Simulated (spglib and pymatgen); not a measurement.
Space group P6/mmm (No. 191); a = 8.987 Å, b = 8.987 Å, c = 3.828 Å, α = 90.00°, β = 90.00°, γ = 120.00°

```tsv
atom	site	symmetry	x	y	z
Tb	2d	-6m2	0.3333	0.6667	0.5000
Tb	1a	6/mmm	0.0000	0.0000	0.0000
Ga	6k	m2m	0.3159	0.3159	0.5000
Co	6l	mm2	0.1833	0.3665	0.0000
Co	3f	mmm	0.0000	0.5000	0.0000
```

Question: Decompose the zone-centre vibrations into irreducible representations and say which are IR or Raman active.

Answer: Point group 6/mmm, 18 atoms in the primitive cell, 54 modes. Γ = 2A1g + 2A2g + 2B1g + B2g + 2E1g + 5E2g + 5A2u + 3B1u + 3B2u + 8E1u + 3E2u. Acoustic: A2u + E1u. IR active: 4A2u + 7E1u. Raman active: 2A1g + 2E1g + 5E2g. Silent: 2A2g + 2B1g + B2g + 3B1u + 3B2u + 3E2u. (Labels as in phonopy's character tables, standard setting.)

Coordinates from mp-644529 of the Materials Project (computed, not measured). By spglib and pymatgen, symprec 0.01 Å.
